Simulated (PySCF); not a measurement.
Gas-phase reaction: 2 SiHI₃ + 2 Si₂H₅ = 3 I₂ + 6 SiH₂

Energies from PySCF, thermal terms from the rigid-rotor harmonic-oscillator model, ideal gas at 1 bar. † marks an energy on the PBE0/def2-TZVP geometry and frequencies. CCSD(T) freezes the core. Open shells (unrestricted): Si₂H₅ (multiplicity 2); the rest are closed-shell singlets. B3LYP is the form with VWN-RPA correlation. I: scalar-relativistic def2 core potential, no spin-orbit coupling. Si₂H₅: computed as isolated molecules; such fragments, hydroxides, amides, oligomers or adducts are transient or little studied in the gas. CCSD(T) isn't extrapolated to the basis-set limit; its ΔH°(298 K) is 1445.8 kJ in def2-SVP and 1518.6 kJ in def2-TZVPP. The harmonic model lacks anharmonicity and excited electronic states, which grow with temperature; levels with a mode under 35 cm⁻¹ are left out. Internal rotation in Si₂H₅ is treated as a harmonic vibration of one conformer, which makes the entropy rough. Soft modes under 120 cm⁻¹ make the harmonic entropy rough for SiHI₃.

ΔH° and ΔS° at 298 K: B3LYP/def2-TZVP† 1424 kJ, 689 J/K; CCSD(T)/def2-SVP† 1446 kJ, 689 J/K; CCSD(T)/def2-TZVPP† 1519 kJ, 689 J/K; HF/def2-TZVP† 1475 kJ, 689 J/K.

Problem. With the heat capacities included, give log10 K (1 bar) at 500, 1200, 1400, 1600, 2000 K from B3LYP/def2-TZVP†, CCSD(T)/def2-SVP†, CCSD(T)/def2-TZVPP†, HF/def2-TZVP†.

Solution. 
```csv
T (K),B3LYP/def2-TZVP†,CCSD(T)/def2-SVP†,CCSD(T)/def2-TZVPP†,HF/def2-TZVP†
500,-112.9,-115.2,-122.8,-118.2
1200,-27.1,-28.1,-31.3,-29.3
1400,-18.6,-19.4,-22.1,-20.5
1600,-12.2,-12.9,-15.3,-13.9
2000,-3.4,-4.0,-5.9,-4.7
```
